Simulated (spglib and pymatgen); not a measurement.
YPb2 in Cmcm

Space group Cmcm (No. 63); a = 4.541 Å, b = 16.812 Å, c = 4.484 Å, α = β = γ = 90.00°

| atom | site | symmetry | x | y | z |
|---|---|---|---|---|---|
| Y | 4c | m2m | 0.0000 | 0.0975 | 0.7500 |
| Pb | 4c | m2m | 0.0000 | 0.5657 | 0.2500 |
| Pb | 4c | m2m | 0.0000 | 0.2521 | 0.2500 |

In the conventional cell, repeated periodically, the Pb atom at (0.0000, 0.2521, 0.2500) of the first cell is replaced by Sc; no atom relaxes.

**Question.** What space group results, and how do the sites split?

**Answer.** Orthorhombic, point group mm2 (order 4, from 8), Pearson symbol oP12. (No energy is implied.) Sites in one of the equivalent settings:

Space group Pmm2 (No. 25); a = 4.484 Å, b = 4.541 Å, c = 16.812 Å, α = β = γ = 90.00°

```
atom  site  symmetry       x       y       z
----  ----  --------  ------  ------  ------
Y       1b       mm2  0.0000  0.5000  0.4025
Y       1c       mm2  0.5000  0.0000  0.0975
Pb      1c       mm2  0.5000  0.0000  0.4343
Pb      1b       mm2  0.0000  0.5000  0.0657
Pb      1d       mm2  0.5000  0.5000  0.2479
Sc      1a       mm2  0.0000  0.0000  0.2521
Y       1a       mm2  0.0000  0.0000  0.9025
Y       1d       mm2  0.5000  0.5000  0.5975
Pb      1d       mm2  0.5000  0.5000  0.9343
Pb      1a       mm2  0.0000  0.0000  0.5657
Pb      1c       mm2  0.5000  0.0000  0.7479
Pb      1b       mm2  0.0000  0.5000  0.7521
```

The structure is the DFT-relaxed one (GGA, GGA+U or r2SCAN) of Materials Project entry mp-636614. Worked out with spglib and pymatgen to 0.01 Å.
